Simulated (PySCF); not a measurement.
Gas-phase reaction: 2 SiHF2 + SiCl2 → 2 SiH + SiF4 + 2 Cl

Computed with PySCF and rigid-rotor harmonic-oscillator thermochemistry at 1 bar. † marks an energy on the PBE0/def2-TZVP geometry and frequencies; other levels use their own. MP2 and CCSD(T) freeze the core. 6-31G* has spherical d functions here. Open shells (unrestricted): SiHF2 (multiplicity 2), SiH (multiplicity 2, electronic degeneracy 4), Cl (multiplicity 2, electronic degeneracy 6); the rest are closed-shell singlets. Spin-orbit splitting is ignored; it lowers the true energy and changes the entropy of SiH, Cl. B3LYP is the form with VWN-RPA correlation. SiHF2: computed as isolated molecules; such fragments, hydroxides, amides, oligomers or adducts are transient or little studied in the gas. MP2 isn't extrapolated to the basis-set limit; its ΔH°(298 K) is 664.4 kJ in def2-SVP and 748.9 kJ in def2-TZVPP. CCSD(T) isn't extrapolated to the basis-set limit; its ΔH°(298 K) is 614.3 kJ in def2-SVP and 675.8 kJ in def2-TZVPP. The harmonic model lacks anharmonicity and excited electronic states, which grow with temperature; levels with a mode under 35 cm⁻¹ are left out. Warning, large T1 diagnostic: SiH (CCSD(T)/def2-TZVPP†).

| level | ΔE electronic, kJ | ΔH°(298 K), kJ | ΔS°(298 K), J/K | ΔG°(1600 K), kJ |
|---|---|---|---|---|
| B3LYP/6-31G* | 671 | 661 | 190 | 342 |
| B3LYP/def2-TZVP† | 719 | 709 | 191 | 389 |
| CCSD(T)/def2-SVP† | 624 | 614 | 191 | 295 |
| CCSD(T)/def2-TZVPP† | 686 | 676 | 191 | 356 |
| MP2/def2-TZVPP† | 759 | 749 | 191 | 429 |
| PBE/def2-TZVP† | 789 | 780 | 191 | 460 |
| PBE0/def2-TZVP | 755 | 745 | 191 | 425 |
| LDA/def2-TZVP† | 895 | 886 | 191 | 566 |
ΔH° is lowest at CCSD(T)/def2-SVP† and highest at LDA/def2-TZVP†. No reference value is set beside these.
